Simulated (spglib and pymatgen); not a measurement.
Simulated powder pattern, Cu Kα, λ = 1.54184 Å (kinematic, ideal powder, no thermal factors, no anomalous dispersion; the 14 strongest lines at most, above 1 %, up to 2θ = 90°):

| 2θ (°) | I/Imax (%) |
|---|---|
| 25.51 | 9.6 |
| 29.54 | 5.0 |
| 42.26 | 100 |
| 50.02 | 4.8 |
| 52.41 | 1.4 |
| 61.31 | 15 |
| 67.50 | 2.0 |
| 69.51 | 1.9 |
| 77.28 | 30 |
| 82.95 | 1.7 |

Q: Pick the candidate that matches the pattern.
(A) VMo, Cmmm (No. 65), a = 3.0746 Å, b = 4.4481 Å, c = 4.2290 Å, α = β = γ = 90.00°
(B) VO2, P4₂/mnm (No. 136), a = b = 4.5072 Å, c = 3.0444 Å, α = β = γ = 90.00°
(C) Ge2Mo, I4/mmm (No. 139), a = b = 3.3202 Å, c = 8.1864 Å, α = β = γ = 90.00°
(D) V3Mo, Fm-3m (No. 225), a = b = c = 6.0482 Å, α = β = γ = 90.00°

A: D, V3Mo, Fm-3m (No. 225), a = b = c = 6.0482 Å, α = β = γ = 90.00°

Other candidates: VO2, DFT-relaxed, Materials Project mp-19094; VMo, DFT-relaxed, Materials Project mp-1216323; Ge2Mo, DFT-relaxed, Materials Project mp-10201.

The structure is the DFT-relaxed one (GGA, GGA+U or r2SCAN) of Materials Project entry mp-972071. By spglib and pymatgen, symprec 0.01 Å.
